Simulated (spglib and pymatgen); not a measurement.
Given:

```cif
data_C8Os2Sc6
_chemical_formula_sum 'Sc6 Os2 C8'
_space_group_name_H-M_alt 'P 1'
_space_group_IT_number 1
_cell_length_a 6.79085
_cell_length_b 6.79085
_cell_length_c 6.70330
_cell_angle_alpha 104.309
_cell_angle_beta 104.309
_cell_angle_gamma 38.501
loop_
_space_group_symop_operation_xyz
  'x, y, z'
loop_
_atom_site_label
_atom_site_type_symbol
_atom_site_fract_x
_atom_site_fract_y
_atom_site_fract_z
_atom_site_occupancy
Sc1 Sc 0.50000 0.50000 0.00000 1
Sc2 Sc 0.50000 0.50000 0.50000 1
Sc3 Sc 0.81049 0.81049 0.90558 1
Sc4 Sc 0.18951 0.18951 0.09442 1
Sc5 Sc 0.80830 0.80830 0.40375 1
Sc6 Sc 0.19170 0.19170 0.59625 1
Os1 Os 0.99964 0.99964 0.26309 1
Os2 Os 0.00036 0.00036 0.73691 1
C1 C 0.53329 0.21133 0.68503 1
C2 C 0.46671 0.78867 0.31497 1
C3 C 0.78867 0.46671 0.31497 1
C4 C 0.21133 0.53329 0.68503 1
C5 C 0.53176 0.21064 0.18673 1
C6 C 0.46824 0.78936 0.81327 1
C7 C 0.78936 0.46824 0.81327 1
C8 C 0.21064 0.53176 0.18673 1
```

Q: Find the space group, the conventional cell and the occupied Wyckoff positions.

A: Monoclinic, point group 2/m, Pearson symbol mS32; the primitive cell holds 16 atoms. Sites, in one of the equivalent choices of origin:

Space group C2/m (No. 12); a = 12.822 Å, b = 4.478 Å, c = 6.703 Å, α = γ = 90.00°, β = 105.18°

```csv
atom,site,symmetry,x,y,z
Sc,2b,2/m,0.0000,0.5000,0.0000
Sc,2d,2/m,0.0000,0.5000,0.5000
Sc,4i,m,0.1895,0.0000,0.0944
Sc,4i,m,0.1917,0.0000,0.5963
Os,4i,m,0.0004,0.0000,0.7369
C,8j,1,0.1277,0.3390,0.3150
C,8j,1,0.3712,0.1606,0.1867
```

Coordinates from mp-867215 of the Materials Project (computed, not measured). (spglib and pymatgen; tolerance 0.01 Å.)
